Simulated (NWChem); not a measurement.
System meant: C$_{2}$H$_{4}$F$_{2}$Si; SMILES F[SiH](C=C)F

NWChem input:

```
start job
memory heap 200 mb stack 900 mb global 1100 mb
geometry units angstroms noautoz
  Si    -0.039496     0.481457    -0.389720
  F      1.517339     0.478672     0.049051
  F     -0.801256     1.533703     0.572091
  C     -0.700101    -1.221747    -0.135803
  C      0.081501    -2.213321     0.309567
  H     -0.136485     1.008859    -1.769791
  H     -1.754073    -1.433993    -0.356403
  H      1.138828    -2.047371     0.542716
  H     -0.298455    -3.229406     0.463098
end
basis spherical
  * library def2-svp
end
dft
  xc b3lyp
  iterations 4
  mulliken
end
task dft energy
```

End of the output:

```
    Atom       Charge   Shell Charges
 -----------   ------   -------------------------------------------------------
    1 Si  14    13.35   2.00  1.92  0.61  0.29  5.81  1.19  0.81  0.71
    2 F    9     9.20   1.98  1.02  0.77  3.22  2.22  0.01
    3 F    9     9.20   1.98  1.02  0.77  3.22  2.21  0.01
    4 C    6     6.21   1.97  0.63  0.34  1.89  1.32  0.06
    5 C    6     6.01   1.97  0.61  0.32  1.84  1.21  0.07
    6 H    1     1.11   0.66  0.43  0.02
    7 H    1     0.97   0.63  0.27  0.07
    8 H    1     0.97   0.63  0.27  0.07
    9 H    1     0.97   0.64  0.27  0.07

 center of mass
 --------------
 x =   0.03570830 y =   0.15255497 z =   0.03611439

 moments of inertia (a.u.)
 ------------------
         589.754723779943           0.000000000000          -0.000000000000
           0.000000000000         292.452564553968          -0.000000000000
          -0.000000000000          -0.000000000000         772.995477777887

     Multipole analysis of the density
     ---------------------------------

     L   x y z        total         alpha         beta         nuclear
     -   - - -        -----         -----         ----         -------
     0   0 0 0     -0.000000    -24.000000    -24.000000     48.000000

     1   1 0 0     -0.295808     -0.147904     -0.147904      0.000000
     1   0 1 0     -0.719678     -0.359839     -0.359839     -0.000000
     1   0 0 1     -0.376331     -0.188166     -0.188166      0.000000

     2   2 0 0    -27.017072    -74.236725    -74.236725    121.456378
     2   1 1 0      0.750488     -1.744525     -1.744525      4.239537
     2   1 0 1      0.759488     -0.985782     -0.985782      2.731053
     2   0 2 0    -25.547581   -159.916544   -159.916544    294.285508
     2   0 1 1     -1.341200      3.482779      3.482779     -8.306757
     2   0 0 2    -26.601978    -30.372154    -30.372154     34.142330

 ------------------------------------------------------------------------
 dft energy failed                                                                                  0
 ------------------------------------------------------------------------
 ------------------------------------------------------------------------
  current input line :
    22: task dft energy
 ------------------------------------------------------------------------
 ------------------------------------------------------------------------
 This type of error is most commonly associated with calculations not reaching convergence criteria
 ------------------------------------------------------------------------
 For more information see the NWChem manual at https://nwchemgit.github.io

0:dft energy failed:Received an Error in Communication
```

Q: Find the fault in this run and fix the input.

A: Convergence was not reached. Cause: the SCF was allowed too few iterations. This input runs:
```
start job
memory heap 200 mb stack 900 mb global 1100 mb
geometry units angstroms noautoz
  Si    -0.039496     0.481457    -0.389720
  F      1.517339     0.478672     0.049051
  F     -0.801256     1.533703     0.572091
  C     -0.700101    -1.221747    -0.135803
  C      0.081501    -2.213321     0.309567
  H     -0.136485     1.008859    -1.769791
  H     -1.754073    -1.433993    -0.356403
  H      1.138828    -2.047371     0.542716
  H     -0.298455    -3.229406     0.463098
end
basis spherical
  Si library def2-svp
  F library def2-svp
  C library def2-svp
  H library def2-svp
end
dft
  xc b3lyp
  iterations 150
  mulliken
end
task dft energy
```
It converges to -567.61137 Ha (B3LYP/def2-SVP).
